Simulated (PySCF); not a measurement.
Gas-phase reaction: 2 Cl + 2 AlF₂ → AlF₃ + AlCl₂F

Computed with PySCF (xtb for GFN2) and rigid-rotor harmonic-oscillator thermochemistry at 1 bar. 'Table' is the NASA 1993 thermochemical table (part measured, part estimated). After a fit of one offset per element over all species, the range-separated, M06-2X, PBE0/def2-QZVP and CCSD(T)/def2-TZVPP enthalpies, where run, lie to one side of the table for AlF₂ (+60 kJ/mol): a fault of the table's entry, another state or a shared error of the levels is possible; this was not checked at source. † marks an energy on the PBE0/def2-TZVP geometry and frequencies; other levels use their own. CCSD(T) freezes the core. 6-31G* has spherical d functions here. Open shells (unrestricted): Cl (multiplicity 2, electronic degeneracy 6), AlF₂ (multiplicity 2); the rest are closed-shell singlets. GFN2 has no spin-polarisation term. Spin-orbit splitting is ignored; it lowers the true energy and changes the entropy of Cl. B3LYP is the form with VWN-RPA correlation. For this reaction the table lies outside the span of B3LYP, CCSD(T), M06-2X, MP2, PBE0, r2SCAN, ωB97M-V, ωB97X-V in their largest bases here; which side is off was not settled. CCSD(T) isn't extrapolated to the basis-set limit; its ΔH°(298 K) is -932.5 kJ in def2-SVP and -957.9 kJ in def2-TZVPP. The harmonic model lacks anharmonicity and excited electronic states, which grow with temperature; levels with a mode under 35 cm⁻¹ are left out. The table's entry may be an old estimate for AlF₂, AlF₃, AlCl₂F (not checked at source).

```tsv
level	ΔH°(298 K), kJ	minus table	ΔG°(2000 K), kJ
table	-853.6	-	-313.6
B3LYP/6-31G*	-917.4	-63.8	-367.5
CCSD(T)/def2-TZVPP†	-957.9	-104.3	-407.8
GFN2-xTB	-923.8	-70.2	-367.4
HF/def2-TZVP†	-758.1	95.5	-208.0
PBE/def2-SVP	-956.7	-103.1	-407.8
PBE/def2-TZVP†	-941.1	-87.5	-391.0
PBE0/def2-SVP†	-958.1	-104.5	-408.0
LDA/def2-TZVP†	-1050.4	-196.8	-500.3
```
